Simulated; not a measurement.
# Stack of 2H-MoSSe under 2H-WS2, shifted by two thirds of the diagonal in a perpendicular field

What dipole does a perpendicular field induce in the stack of 2H-MoSSe under 2H-WS2, shifted by two thirds of the diagonal, and does the gap follow? A positive field points along +c.

Main program and level: unnamed code; plane-wave DFT, PBE-D3(BJ), built-in PAW.

### Step 1. Starting point

The cell holds 6 atoms: 1 Se, 1 Mo, 3 S and 1 W. Cell: a = 3.215 Å, b = 3.215 Å, c = 50.769 Å, α = 90.0°, β = 90.0°, γ = 120.0°. Regions: layer 1: 2H-MoSSe, 3 atoms (1 Se, 1 Mo and 1 S); layer 2: 2H-WS2, 3 atoms (2 S and 1 W). Vacuum lies along c.

### Step 2. Relaxing the slab

The starting cell is a guess, so the in-plane lattice and the atoms are relaxed first, with the slab cut off from its images along the normal.

File input.yaml:

```yaml
crystal:
  lattice:
    - [3.215, 0.0, 0.0]
    - [-1.6075, 2.7842716732, 0.0]
    - [0.0, 0.0, 50.7686916092]
  atoms:
    - { symbol: Se, position: [0.3333333333, 0.6666666667, 0.402807308] }
    - { symbol: Mo, position: [0.0, 0.0, 0.4384281879] }
    - { symbol: S, position: [0.3333333333, 0.6666666667, 0.4696412419] }
    - { symbol: S, position: [0.0, 0.0, 0.5287327786] }
    - { symbol: W, position: [0.6666666667, 0.3333333333, 0.5629627353] }
    - { symbol: S, position: [0.0, 0.0, 0.597192692] }
  periodic: [true, true, false]
kpoints:
  mp_grid: { grid: [12, 12, 1] }
hamiltonian:
  xc: pbe
  dispersion: d3bj
scf:
  occupations: { method: fermi_dirac, width: 0.05 }
  convergence: { dr2_threshold: 1.0e-09 }
relax:
  f_tol: 0.004
  max_steps: 90
  cell: {}
output:
  write_potential: true
  write_density: true
  volumetric_format: npy
```

Run with:

```console
> dft run input.yaml --threads 2 --pin off --max-ram 3072MiB --backend cpu --events-out ev --progress --plain --runs-dir out
```

Numbers of over 12 decimals in the logs are rounded to 6 here.

Output:

```text
Warning: relax.cell: scf.convergence.dr2_threshold = 1e-9 eV is looser than the 1.51989194129e-10 eV advised for a relaxation that steers and ends on the stress (1e-10 eV for each atom of the cell: 6, times the square of relax.cell.stress_2d_tol = 0.05 N/m over 19.9 Å (the atoms' height at the walk's start and 5 Å past either face), 2.517e-2 GPa, over a crystal's default 0.05). What an SCF threshold leaves in a stress goes as its square root, and in the free energy as the threshold itself, and one threshold admits the most on a small cell: [figures from the program's tests cut] Set scf.convergence.dr2_threshold to 1.51989194129e-10 eV or tighter. [rest of the remark cut]
Engine: dft, x86_64-unknown-linux-gnu
Pseudopotentials: kind: paw
Pseudopotential: Se, paw, valence charge 16, recommended cutoff 420 eV (normal), Se.paw
Pseudopotential: Mo, paw, valence charge 14, recommended cutoff 420 eV (normal), Mo.paw
Pseudopotential: S, paw, valence charge 6, recommended cutoff 420 eV (normal), S.paw
Pseudopotential: W, paw, valence charge 14, recommended cutoff 420 eV (normal), W.paw
Functional definition: PBE
  parameter kappa = 0.804
  parameter beta = 0.066725
  exchange = pbe_x(kappa = kappa, mu = beta*pi^2/3)
  correlation = pbe_c(beta = beta)
Crystal: 6 atoms, lattice volume = 454.453 Å³
Basis set: ecut = 420 eV, 9001 PW (Γ), exchange–correlation on 48×48×720 points (8 copies of the dense FFT grid, shifted against one another)
Bands: 38, of which v1, the nominal top of the filled ones, is band 31 counted from 1 (30 counted from 0)
Symmetry: 6 space group operations
Space group: P3m1 (ITA 156), of the structure as read, at distance tolerance 7.7e-5 Å
k-points: 19 of 144 (time reversal used)
Non-local potential: Se, projectors of the file, l = 0: 2, l = 1: 2, l = 2: 3, l = 3: 1
Non-local potential: Mo, projectors of the file, l = 0: 3, l = 1: 2, l = 2: 2, l = 3: 1
Non-local potential: S, projectors of the file, l = 0: 2, l = 1: 2, l = 2: 2
Non-local potential: W, projectors of the file, l = 0: 3, l = 1: 2, l = 2: 2, l = 3: 1
PAW form: soft (Blöchl's): semilocal exchange-correlation on the pseudo side does not see the compensation charge
PAW one-centre angular grid: Se, 590 points (default); XC on 64 Gauss nodes
PAW one-centre angular grid: Mo, 590 points (default); XC on 64 Gauss nodes
PAW one-centre angular grid: S, 110 points (default); XC on 64 Gauss nodes
PAW one-centre angular grid: W, 590 points (default); XC on 64 Gauss nodes
Initial density: superposition of atomic densities (neutral atoms: chi_scale 0, normalization atom), corrected by the library's trained network
Initial wavefunctions: pseudopotential atomic-orbital guess
Functional: x = pbe(κ = 0.804, μ = 0.219515), c = pbe(β = 0.066725)
SCF iter   1: F=—  HF=-23522.452963 eV  |F-HF|=—  |Δ(HF+E_count)|=         —  Δρ=3.71e-3  dr2=4.44e-1  ethr=1.77e-3  ⟨swp⟩=14.6  Hψ=4855  notcnv=0
preconditioner: auto → Resta (q_TF=auto, 1.958 Å⁻¹)  ε∞=2.9  [insulator: Δε(μ)=1.039 eV  Ē_g=7.631 eV  σ=0.050 eV  W_gap=1.00  n_scr=30 (ndim 8)  ℏωp=10.5 eV  f_vac=0.731  D(μ)=0.00/eV (n_scr^D=0)  ε∞_Penn≈2.9  vacuum switching on, ρ_ref=4.2e-3 e/Å³]
SCF iter   2: F=—  HF=-23522.510699 eV  |F-HF|=—  |Δ(HF+E_count)|=   5.77e-2  Δρ=5.09e-3  dr2=1.11e0  ethr=7.17e-4  ⟨swp⟩=4.0  Hψ=1414  notcnv=0  defer=23  recentre
SCF iter   3: F=—  HF=-23522.426640 eV  |F-HF|=—  |Δ(HF+E_count)|=   8.41e-2  Δρ=1.64e-3  dr2=1.52e-2  ethr=7.17e-4  ⟨swp⟩=3.6  Hψ=1310  notcnv=0  defer=23
SCF iter   4: F=—  HF=-23522.433190 eV  |F-HF|=—  |Δ(HF+E_count)|=   6.55e-3  Δρ=8.66e-4  dr2=1.96e-2  ethr=2.45e-5  ⟨swp⟩=3.6  Hψ=1739  notcnv=0  defer=21
SCF iter   5: F=—  HF=-23522.431803 eV  |F-HF|=—  |Δ(HF+E_count)|=   1.39e-3  Δρ=2.75e-4  dr2=1.99e-3  ethr=2.45e-5  ⟨swp⟩=2.4  Hψ=939  notcnv=0  defer=21
SCF iter   6: F=—  HF=-23522.431666 eV  |F-HF|=—  |Δ(HF+E_count)|=   1.37e-4  Δρ=1.55e-4  dr2=2.99e-4  ethr=3.21e-6  ⟨swp⟩=3.1  Hψ=1205  notcnv=0  defer=21
SCF iter   7: F=—  HF=-23522.431652 eV  |F-HF|=—  |Δ(HF+E_count)|=   1.41e-5  Δρ=8.13e-5  dr2=1.25e-4  ethr=4.82e-7  ⟨swp⟩=3.1  Hψ=1438  notcnv=0  defer=21
SCF iter   8: F=—  HF=-23522.431646 eV  |F-HF|=—  |Δ(HF+E_count)|=   5.33e-6  Δρ=3.11e-5  dr2=1.79e-5  ethr=2.01e-7  ⟨swp⟩=2.4  Hψ=1009  notcnv=0  defer=21
SCF iter   9: F=—  HF=-23522.431698 eV  |F-HF|=—  |Δ(HF+E_count)|=   5.16e-5  Δρ=2.71e-5  dr2=1.22e-5  ethr=2.89e-8  ⟨swp⟩=3.3  Hψ=1281  notcnv=0  defer=21
SCF iter  10: F=—  HF=-23522.431693 eV  |F-HF|=—  |Δ(HF+E_count)|=   5.32e-6  Δρ=4.85e-6  dr2=1.45e-7  ethr=1.97e-8  ⟨swp⟩=2.3  Hψ=1000  notcnv=0  defer=21
SCF iter  11: F=—  HF=-23522.431561 eV  |F-HF|=—  |Δ(HF+E_count)|=   1.32e-4  Δρ=2.25e-6  dr2=5.45e-8  ethr=2.34e-10  ⟨swp⟩=3.3  Hψ=1644  notcnv=0  defer=21
SCF iter  12: F=—  HF=-23522.431561 eV  |F-HF|=—  |Δ(HF+E_count)|=   1.37e-8  Δρ=6.29e-7  dr2=4.06e-9  ethr=8.79e-11  ⟨swp⟩=3.2  Hψ=1597  notcnv=0  defer=20
SCF iter  13: F=-23522.431561 eV  HF=-23522.431561 eV  |F-HF|=1.49e-10  |Δ(HF+E_count)|=  1.71e-10  Δρ=2.14e-7  dr2=8.96e-10  ethr=1.61e-12  ⟨swp⟩=13.1  Hψ=6069  notcnv=0
SCF 1 converged in 13 iterations: F = -23522.431561 eV  dr2 = 8.96e-10
  greatest PAW one-centre occupation: 1.000 electrons in one spin orbital (limit 2), on the Se atom at site 0 (counted from 0), in its partial waves of l = 2
relax step   1: F+E_penalty+E_count = -23522.43156080 eV  Δ(F+E_penalty+E_count) = +0.000e0 eV  max|allowed force component| = 2.801e0 eV/Å  Δτ_max = 0.0000 Å  P = -10.524 N/m  Ω = 454.453 Å³  fix = [c, alpha, beta]  reactions: c -0.000 N/m  (13 SCF iters, accepted)
Crystal: 6 atoms, lattice volume = 449.877 Å³
Basis set: ecut = 420 eV, 8893 PW (Γ), exchange–correlation on 48×48×720 points (8 copies of the dense FFT grid, shifted against one another)
Initial density: handed on by an earlier stage of this run
Initial wavefunctions: those handed on with the density
iter 1 solved again at ethr=3.91e-4 eV; its pass at ethr=3.10e-3 eV (dr2=2.42e-1 eV) is discarded
SCF iter   1: F=—  HF=-23523.130372 eV  |F-HF|=—  |Δ(HF+E_count)|=         —  Δρ=6.24e-3  dr2=2.93e-1  ethr=3.91e-4  ⟨swp⟩=3.3  Hψ=5443  notcnv=0
eigensolver tolerance schedule calibrated: the retry pair's looser diagonalisation under-reported the residual by θ = 0.17 (0.19/decade); ethr = c·dr2/N_el runs at the constant in force after the calibration composes with the one it found (an armed cap, an earlier calibration), c = 2.7e-2
[...]
SCF iter   5: F=—  HF=-23523.109784 eV  |F-HF|=—  |Δ(HF+E_count)|=   7.29e-4  Δρ=7.82e-4  dr2=2.12e-3  ethr=2.82e-5  ⟨swp⟩=2.7  Hψ=1337  notcnv=0  defer=19
SCF iter   6: F=—  HF=-23523.111193 eV  |F-HF|=—  |Δ(HF+E_count)|=   1.41e-3  Δρ=9.07e-4  dr2=7.37e-3  ethr=3.42e-6  ⟨swp⟩=3.4  Hψ=1754  notcnv=0  defer=19  recentre
SCF iter   7: F=—  HF=-23523.109689 eV  |F-HF|=—  |Δ(HF+E_count)|=   1.50e-3  Δρ=4.01e-4  dr2=9.40e-4  ethr=3.42e-6  ⟨swp⟩=3.1  Hψ=1390  notcnv=0  defer=19
SCF iter   8: F=—  HF=-23523.109372 eV  |F-HF|=—  |Δ(HF+E_count)|=   3.17e-4  Δρ=8.54e-5  dr2=3.88e-5  ethr=1.52e-6  ⟨swp⟩=2.7  Hψ=1328  notcnv=0  defer=19
SCF iter   9: F=—  HF=-23523.109366 eV  |F-HF|=—  |Δ(HF+E_count)|=   5.83e-6  Δρ=3.86e-5  dr2=1.34e-5  ethr=6.26e-8  ⟨swp⟩=3.7  Hψ=1657  notcnv=0  defer=19
SCF iter  10: F=—  HF=-23523.109367 eV  |F-HF|=—  |Δ(HF+E_count)|=   9.94e-7  Δρ=1.08e-5  dr2=5.91e-7  ethr=2.16e-8  ⟨swp⟩=3.0  Hψ=1265  notcnv=0  defer=19
SCF iter  11: F=—  HF=-23523.109233 eV  |F-HF|=—  |Δ(HF+E_count)|=   1.34e-4  Δρ=4.18e-6  dr2=1.39e-7  ethr=9.54e-10  ⟨swp⟩=3.2  Hψ=1605  notcnv=0  defer=19
SCF iter  12: F=—  HF=-23523.109233 eV  |F-HF|=—  |Δ(HF+E_count)|=   1.39e-7  Δρ=2.23e-6  dr2=2.08e-7  ethr=2.24e-10  ⟨swp⟩=2.9  Hψ=1252  notcnv=0  defer=19
SCF iter  13: F=—  HF=-23523.109233 eV  |F-HF|=—  |Δ(HF+E_count)|=   4.37e-9  Δρ=7.43e-7  dr2=1.19e-8  ethr=2.24e-10  ⟨swp⟩=2.4  Hψ=928  notcnv=0  defer=19
SCF iter  14: F=—  HF=-23523.109233 eV  |F-HF|=—  |Δ(HF+E_count)|=   6.48e-9  Δρ=6.89e-7  dr2=1.10e-8  ethr=1.92e-11  ⟨swp⟩=3.1  Hψ=1296  notcnv=0  defer=19
SCF iter  15: F=-23523.109233 eV  HF=-23523.109233 eV  |F-HF|=5.53e-10  |Δ(HF+E_count)|=  1.96e-10  Δρ=1.94e-7  dr2=4.42e-10  ethr=1.61e-12  ⟨swp⟩=12.1  Hψ=6364  notcnv=0
SCF 3 converged in 15 iterations: F = -23523.109233 eV  dr2 = 4.42e-10
relax step   3: F+E_penalty+E_count = -23523.10923331 eV  Δ(F+E_penalty+E_count) = -3.513e-2 eV  max|allowed force component| = 1.358e-1 eV/Å  Δτ_max = 0.1938 Å  P = +0.530 N/m  Ω = 443.977 Å³  energy of the carried Pulay correction = +3.362e-4 eV  fix = [c, alpha, beta]  reactions: c +0.000 N/m  (15 SCF iters, accepted)
[...]
relax step   4: F+E_penalty+E_count = -23523.11142071 eV  Δ(F+E_penalty+E_count) = -2.187e-3 eV  max|allowed force component| = 1.606e-2 eV/Å  Δτ_max = 0.0115 Å  P = -0.017 N/m  Ω = 446.391 Å³  energy of the carried Pulay correction = +2.580e-4 eV  fix = [c, alpha, beta]  reactions: c -0.000 N/m  (10 SCF iters, accepted)
[...]
relax step   5: F+E_penalty+E_count = -23523.11145169 eV  Δ(F+E_penalty+E_count) = -3.098e-5 eV  max|allowed force component| = 1.886e-3 eV/Å  Δτ_max = 0.0032 Å  P = +0.006 N/m  Ω = 446.312 Å³  energy of the carried Pulay correction = +2.606e-4 eV  fix = [c, alpha, beta]  reactions: c +0.000 N/m  (10 SCF iters, accepted)
Initial wavefunctions: pseudopotential atomic-orbital guess (no wavefunctions were taken with the density)
iter 1 solved again at ethr=1.02e-7 eV; its pass at ethr=3.10e-3 eV (dr2=6.32e-5 eV) is discarded
SCF iter   1: F=—  HF=-23523.111318 eV  |F-HF|=—  |Δ(HF+E_count)|=         —  Δρ=1.39e-5  dr2=1.28e-7  ethr=1.02e-7  ⟨swp⟩=6.6  Hψ=9008  notcnv=0
preconditioner: auto → Resta (q_TF=auto, 1.963 Å⁻¹)  ε∞=2.7  [insulator: Δε(μ)=0.887 eV  Ē_g=8.180 eV  σ=0.050 eV  W_gap=1.00  n_scr=30 (ndim 8)  ℏωp=10.5 eV  f_vac=0.743  D(μ)=0.00/eV (n_scr^D=0)  ε∞_Penn≈2.7  vacuum switching on, ρ_ref=4.9e-3 e/Å³]
SCF iter   2: F=—  HF=-23523.111154 eV  |F-HF|=—  |Δ(HF+E_count)|=   1.64e-4  Δρ=7.04e-6  dr2=3.46e-8  ethr=2.07e-10  ⟨swp⟩=4.8  Hψ=2317  notcnv=0
SCF iter   3: F=—  HF=-23523.111154 eV  |F-HF|=—  |Δ(HF+E_count)|=   2.56e-8  Δρ=1.69e-6  dr2=5.19e-8  ethr=5.58e-11  ⟨swp⟩=3.0  Hψ=1555  notcnv=0
SCF iter   4: F=—  HF=-23523.111154 eV  |F-HF|=—  |Δ(HF+E_count)|=   3.55e-9  Δρ=7.57e-7  dr2=7.49e-9  ethr=5.58e-11  ⟨swp⟩=2.8  Hψ=1048  notcnv=0
SCF iter   5: F=-23523.111154 eV  HF=-23523.111154 eV  |F-HF|=5.17e-10  |Δ(HF+E_count)|=  2.44e-10  Δρ=3.50e-7  dr2=6.69e-10  ethr=1.61e-12  ⟨swp⟩=15.2  Hψ=6838  notcnv=0
SCF 6 converged in 5 iterations: F = -23523.111154 eV  dr2 = 6.69e-10
relax step   6: F+E_penalty+E_count = -23523.11115419 eV  Δ(F+E_penalty+E_count) = +2.975e-4 eV  max|allowed force component| = 1.950e-3 eV/Å  Δτ_max = 0.0000 Å  P = +0.009 N/m  Ω = 446.312 Å³  fix = [c, alpha, beta]  reactions: c +0.000 N/m  stress off target by 9.00e-3 N/m on what of the cell is left free  SCF on the basis re-selected at this cell (its energy is not comparable with the rows above)  (5 SCF iters)
basis re-selected at this cell: Δ(F+E_penalty+E_count) = +2.975e-4 eV, ΔP = +0.003 N/m vs the last step (what re-selecting the basis moved, of the pressure what is left beyond the Pulay correction that the steps carried, after the strain that the cell walked since its last selection, with what the two solves' SCF thresholds leave and, on support functions, any second-order correction that the steps lacked; it is no m [...]
SCF converged after 5 iterations
Free energy (F): -23523.111154 eV
Harris-Foulkes:  -23523.111154 eV  (|F-HF|=5.17e-10)
Internal energy: -23523.111148 eV  (E = F + TS)
E sigma→0 (E₀):  -23523.111151 eV
Entropy (-TS):   -0.000006 eV (-0.001 meV/atom)
Fermi energy:    -4.444802 eV
--- Per-component energies (eV) ---
  E_band       = -1709.520107
  E_kinetic    = 1335.106641
  E_local      = -351936.002943  (includes V_loc(G=0)·N_el)
  E_nonlocal   = -367.060773
  E_hartree    = 175077.415251
  E_xc         = -848.287032
  E_vxc        = -831.480104  (∫ρ·V_xc dr)
  E_paw        = -15475.920743  (= ΣΔE_a)
  E_vpaw       = -64.910656  (= ΣTr[D̂ρ^β])
  E_aug_tail   = -0.000615  (compensation charges beyond the density's cutoff)
  E_ewald      = 168693.927936
  E_disp       = -2.288870  (pairwise vdW)
  E_smearing   = -0.000006  (= −TS)
  E_closure    = 0.000000  (closes the sum)
  Σ components = -23523.111154   (vs F -23523.111154, Δ=0.00e0)
--- Forces (eV/Å), atoms counted from 1 ---
  atom   1  Se     0.00000000    -0.00000000    -0.00109698
  atom   2  Mo    -0.00000000     0.00000000     0.00103134
  atom   3  S      0.00000000    -0.00000000     0.00074307
  atom   4  S      0.00000000     0.00000000    -0.00136401
  atom   5  W      0.00000000     0.00000000    -0.00126192
  atom   6  S      0.00000000     0.00000000     0.00195037
  max |Σ_I F_I| component: 1.87e-6 eV/Å
--- 2D stress c σ (N/m, compression-positive) ---
        0.009000       0.000000       0.000000
        0.000000       0.009000       0.000000
        0.000000       0.000000       0.000000
  P = ½ c Tr σ = 0.0090 N/m
--- Band table (eV; the first three rows and the last of 19) ---
  k-point 0: bands = [... 27 lower, -6.6805, -6.6805, -5.8141, -4.8404, -2.6890, -2.6890, -2.4489, -2.4489, ... 3 higher]
  k-point 1: bands = [... 27 lower, -6.7626, -6.6344, -5.8174, -5.0140, -2.8361, -2.7211, -2.6349, -2.5463, ... 3 higher]
  k-point 2: bands = [... 27 lower, -6.8599, -6.6491, -5.9585, -5.5252, -3.4498, -3.0161, -2.8788, -2.6999, ... 3 higher]
  k-point 18: bands = [... 27 lower, -7.8759, -7.6220, -5.6045, -5.3208, -3.8236, -3.5306, -2.8952, -2.3470, ... 3 higher]
  the weakly bound empty levels are not read free of the cell's end (no_gap_told)
--- Relaxed structure (5 steps of the walk, 5 accepted, 1 SCFs on fresh bases) ---
  F+E_penalty+E_count = -23523.11115419 eV   max|allowed force component| = 1.950e-3 eV/Å   (the final SCF, on the basis selected at the relaxed cell)
  cell:  # Å, volume = 446.3123 Å³
    - [3.186076, 0.0, 0]
    - [-1.593038, 2.759223, 0]
    - [0, 0, 50.7686916092]
  atoms:
    - { symbol: Se, position: [0.333333, 0.666667, 0.407629] }
    - { symbol: Mo, position: [-7.706203431408545e-18, -2.568142571839677e-17, 0.441502] }
    - { symbol: S, position: [0.333333, 0.666667, 0.471853] }
    - { symbol: S, position: [-1.2252556072934157e-17, -2.7718275697845687e-17, 0.528788] }
    - { symbol: W, position: [0.666667, 0.333333, 0.559568] }
    - { symbol: S, position: [-2.253047069585858e-17, -3.2322971338317695e-17, 0.590424] }
```

The job ended after 2.6 min (2 threads of Intel Xeon at 2.70GHz, shared host; peak memory 0.84 GiB).

Step by step:

| step | energy less that of the first step (eV) | largest force component (eV/Å) | volume (Å³) |
| --- | --- | --- | --- |
| 1 | 0.0000 | 2.8009 | 454.45 |
| 2 | -0.6425 | 0.5122 | 449.88 |
| 3 | -0.6777 | 0.1358 | 443.98 |
| 4 | -0.6799 | 0.0161 | 446.39 |
| 5 | -0.6799 | 0.0019 | 446.31 |
| 6* | -0.6796 | 0.0019 | 446.31 |

Relaxation steps marked * repeat the geometry before them on a plane-wave basis chosen anew for their cell, so energy and pressure can jump there.

Forces are held to the 6 operations that the run works with; a distortion that breaks them can't arise in this run.

| cell as run | before | after | change |
| --- | --- | --- | --- |
| a (Å) | 3.215 | 3.186 | -0.9 % |
| b (Å) | 3.215 | 3.186 | -0.9 % |

The atoms that moved most (Å, along periodic axes as changes of fractional coordinates times the final cell, across vacuum about the mean position):

| atom | dx | dy | dz | length |
| --- | --- | --- | --- | --- |
| S6 | 0.000 | 0.000 | -0.344 | 0.344 |
| Se1 | 0.000 | 0.000 | 0.245 | 0.245 |
| W5 | 0.000 | 0.000 | -0.172 | 0.172 |
| Mo2 | 0.000 | 0.000 | 0.156 | 0.156 |
| S3 | 0.000 | 0.000 | 0.112 | 0.112 |

Final coordinates:

```xyz
6
Lattice="3.1861 0.0000 0.0000 -1.5930 2.7592 0.0000 0.0000 0.0000 50.7687" Properties=species:S:1:pos:R:3
Se    0.0000    1.8395   20.6948
Mo    0.0000    0.0000   22.4145
S     0.0000    1.8395   23.9554
S     0.0000    0.0000   26.8459
W     1.5930    0.9197   28.4085
S     0.0000    0.0000   29.9751
```

The lattice constant a goes from 3.215 to 3.186 Å.

[end of part 1 of 2]

[Logs are printed without paths, hosts, clocks, repeated set-up lines and the standing remarks that a program may print on its own settings, such as how far it seeks lower states.]

[Hosts, paths, dates, database ids (printed as entryN), source tags and the programs' standing remarks are cut or masked in the printed files.]

[Maps of the electrostatic potential energy from the program leave out the sawtooth potential of an applied field or a dipole correction, so their vacuum need not be flat; planar profiles and work functions include it.]
